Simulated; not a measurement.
This concerns the energy of the reaction as written. Reaction: cell B + 2 Se (P3₁21) → cell A + 2 S (Fddd). The sign is products less reactants.

Cell A: a slab of composition Nb2CSe2, 5 atoms, hexagonal cell of 3.37 Å (9.8 Å²), symmetry P-3m1 within 0.02 Å, 5.8 Å thick under 16 Å of vacuum, in-plane vectors held at the given values, so it may be strained; planes from bottom to top: Se | Nb | C | Nb | Se; a model cell; partly filled levels (a metallic host or states in the gap) with PBE; spin state with PBE: run without spin, k-point mesh 10×10×1.
```
CELL_PARAMETERS angstrom
      3.37000     0.00000     0.00000
     -1.68500     2.91851     0.00000
      0.00000     0.00000    21.90000
ATOMIC_POSITIONS crystal
  Nb 0.00000 0.00000 0.44783
  C  0.33333 0.66667 0.50000
  Nb 0.66667 0.33333 0.55217
  Se 0.00000 0.00000 0.63342
  Se 0.66667 0.33333 0.36658
```

Cell B: a slab of composition Nb2CS2, 5 atoms, hexagonal cell of 3.27 Å (9.3 Å²), symmetry P-3m1 within 0.02 Å, 5.6 Å thick under 16 Å of vacuum, in-plane vectors held at the given values, so it may be strained; planes from bottom to top: S | Nb | C | Nb | S; a model cell; spin state with PBE: run without spin, k-point mesh 10×10×1.
```xyz
5
Lattice="3.2700 0.0000 0.0000 -1.6350 2.8319 0.0000 0.0000 0.0000 21.6000" Properties=species:S:1:pos:R:3 pbc="T T T"
Nb     0.0000     0.0000     9.6156
C      0.0000     1.8879    10.8000
Nb     1.6350     0.9440    11.9844
S      0.0000     0.0000    13.6197
S      1.6350     0.9440     7.9803
```

Reference: S (Fddd), 32 atoms in the cell, k-point mesh 4×4×4 on the run's own vectors. Conventional cell: a = 10.321 Å, b = 12.692 Å, c = 24.375 Å, α = β = γ = 90.00°.

Reference: Se (P3₁21), 3 atoms in the cell, k-point mesh 12×12×8 on the run's own vectors. Conventional cell: a = b = 4.066 Å, c = 5.131 Å, α = β = 90.00°, γ = 120.00°.

Plane-wave PAW calculations with the program, its default PAW set, cutoff 420 eV, 500 eV for r2SCAN. The structures are at rest with PBE+D3(BJ), within the held lattices; other levels are single points on them. Neutral cells; Fermi-Dirac smearing of at most 0.05 eV in the solids, energies taken to zero width. The lattices are those relaxed with PBE+D3(BJ) or held as stated, so at other levels the solids can be strained, which adds to the spread. Larger cells are relaxed from a start prepared with the learned potential CHGNet, on a coarser mesh till forces fall under 0.03 eV/Å, which some starts already meet. A dispersion term (D3(BJ), or D4 for r2SCAN) was computed beside these levels and is taken off wherever the name lacks it. The PAW files were made for PBE and serve at the other functionals too. Space groups of crystals are read within 0.01 Å. Static lattices, no vibrational contributions. No structure search was made; lower ones may exist. The d electrons get no Hubbard U. No correction for cell size. The cells' k-point meshes differ in density, so the last digit is unsettled. Cell A has symmetry P-3m1 within 0.02 Å and got no random move, so less symmetric positions, which may lie lower, weren't tried. Cell B has symmetry P-3m1 within 0.02 Å and got no random move, so less symmetric positions, which may lie lower, weren't tried.

Question: Give the value at the level PBE+D3(BJ).

Answer: 0.73 eV, for cell B + 2 Se (P3₁21) → cell A + 2 S (Fddd).

Question: List the value at the remaining levels and say how far they part.

Answer: 
```csv
Level,value (eV),less PBE+D3(BJ)
PBE,0.56,-0.17
r2SCAN,0.56,-0.17
r2SCAN+D4,0.63,-0.10
```

The levels shown span 0.17 eV, from PBE (0.56) to PBE+D3(BJ) (0.73).
